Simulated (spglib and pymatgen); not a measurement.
```cif
data_Bi2Ca2O12Sr2Y2
_chemical_formula_sum 'Sr2 Ca2 Y2 Bi2 O12'
_space_group_name_H-M_alt 'P-1'
_space_group_IT_number 2
_space_group_name_Hall '-P 1'
_cell_length_a 5.86400
_cell_length_b 6.03807
_cell_length_c 8.41768
_cell_angle_alpha 89.967
_cell_angle_beta 89.809
_cell_angle_gamma 89.959
loop_
_atom_site_label
_atom_site_type_symbol
_atom_site_symmetry_multiplicity
_atom_site_Wyckoff_symbol
_atom_site_fract_x
_atom_site_fract_y
_atom_site_fract_z
_atom_site_occupancy
Sr1 Sr 2 i 0.51070 0.54980 0.25010 1
Ca1 Ca 2 i 0.98590 0.04880 0.24850 1
Y1 Y 1 d 0.50000 0.00000 0.00000 1
Y2 Y 1 g 0.00000 0.50000 0.50000 1
Bi1 Bi 1 c 0.00000 0.50000 0.00000 1
Bi2 Bi 1 f 0.50000 0.00000 0.50000 1
O1 O 2 i 0.18610 0.20390 0.93730 1
O2 O 2 i 0.69030 0.29240 0.44600 1
O3 O 2 i 0.70580 0.30400 0.05020 1
O4 O 2 i 0.20460 0.19160 0.56350 1
O5 O 2 i 0.61930 0.03370 0.74180 1
O6 O 2 i 0.09820 0.44160 0.24230 1
```

Question: Do the factor-group analysis of the Γ-point phonons.

Answer: Point group -1, 20 atoms in the primitive cell, 60 modes. Γ = 24Ag + 36Au. Acoustic: 3Au. IR active: 33Au. Raman active: 24Ag. Silent: none. (Labels as in phonopy's character tables, standard setting.)

The structure is the DFT-relaxed one (GGA, GGA+U or r2SCAN) of Materials Project entry mp-1521109. By spglib and pymatgen, symprec 0.01 Å.
